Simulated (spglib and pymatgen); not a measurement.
Yb$_{2}$Ni$_{7}$: one structure

```cif
data_Ni42Yb12
_chemical_formula_sum 'Yb12 Ni42'
_space_group_name_H-M_alt 'R-3m :H'
_space_group_IT_number 166
_space_group_name_Hall '-R 3 2"'
_cell_length_a 4.87913
_cell_length_b 4.87913
_cell_length_c 35.46311
_cell_angle_alpha 90.000
_cell_angle_beta 90.000
_cell_angle_gamma 120.000
loop_
_atom_site_label
_atom_site_type_symbol
_atom_site_symmetry_multiplicity
_atom_site_Wyckoff_symbol
_atom_site_fract_x
_atom_site_fract_y
_atom_site_fract_z
_atom_site_occupancy
Yb1 Yb 6 c 0.00000 0.00000 0.05155 1
Yb2 Yb 6 c 0.00000 0.00000 0.14729 1
Ni1 Ni 3 b 0.00000 0.00000 0.50000 1
Ni2 Ni 6 c 0.00000 0.00000 0.27752 1
Ni3 Ni 6 c 0.00000 0.00000 0.38863 1
Ni4 Ni 9 e 0.00000 0.50000 0.00000 1
Ni5 Ni 18 h 0.50097 0.00194 0.11057 1
```

### Question
List the strongest reflections for Cu Kα radiation (λ = 1.54184 Å).

### Answer
Simulated powder pattern, Cu Kα, λ = 1.54184 Å (kinematic, ideal powder, no thermal factors, no anomalous dispersion; the 30 strongest lines at most, above 1 %, up to 2θ = 90°):

```tsv
2θ (°)	I/Imax (%)	hkl
21.18	9.4	(1 0 -1 1)
22.57	4.6	(0009)
30.24	3.1	(0 0 0 12)
32.97	47	(1 0 -1 10)
35.01	35	(0 1 -1 11)
36.84	53	(1 1 -2 0)
41.57	7.3	(0 1 -1 14)
42.88	37	(0 2 -2 1)
43.12	8.4	(2 0 -2 2)
43.64	100	(1 1 -2 9)
44.06	5.0	(0 2 -2 4)
46.07	14	(0 0 0 18)
46.58	6.4	(0 2 -2 7)
47.68	10	(2 0 -2 8)
48.38	6.0	(1 1 -2 12)
48.68	6.9	(0 1 -1 17)
54.32	4.0	(0 0 0 21)
56.26	6.8	(0 1 -1 20)
63.93	15	(2 1 -3 10)
65.19	11	(1 2 -3 11)
66.37	9.5	(3 0 -3 0)
66.89	7.9	(0 2 -2 19)
67.45	11	(1 1 -2 21)
69.17	10	(2 0 -2 20)
71.08	22	(3 0 -3 9)+(0 3 -3 9)
74.88	3.6	(1 2 -3 17)
78.40	21	(2 2 -4 0)
81.03	5.1	(1 2 -3 20)
87.71	6.3	(1 3 -4 10)
88.84	5.3	(3 1 -4 11)
```

The structure is the DFT-relaxed one (GGA, GGA+U or r2SCAN) of Materials Project entry mp-1188334. (spglib and pymatgen; tolerance 0.01 Å.)
